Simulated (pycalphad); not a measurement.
Source of the numbers: pycalphad with the COST 507 light-alloy database (1999); pressure 1 atm. These are 1990s assessments: newer ones move some temperatures and phases. Phase fractions are per mole of atoms.

Task: Give the equilibrium state of Al-25Sn-2.33Zn (at.%) at 327 °C.

Result: 
```
T = 600.00 K, P = 101325 Pa, N = 1 mol of atoms
G = -24412 J/mol, H = 10654 J/mol, S = 58.44 J/(mol K)  (SER reference)
chemical potentials (J/mol): Al -20063, Sn -35873, Zn -37119
phase             fraction      x(Al)      x(Sn)      x(Zn)
FCC_A1              0.7217     0.9850   0.000202     0.0148
LIQUID              0.2783     0.0571     0.8977     0.0453
```

Task: Give the equilibrium state of Al-25Sn-2.33Zn (at.%) at 167 °C.

Result: fcc, fraction 0.748, with <0.01 Sn, 3.0 Zn at.%; bct (Sn), fraction 0.252, with 99.17 Sn, 0.40 Zn at.%.

FCC_A1 is fcc.
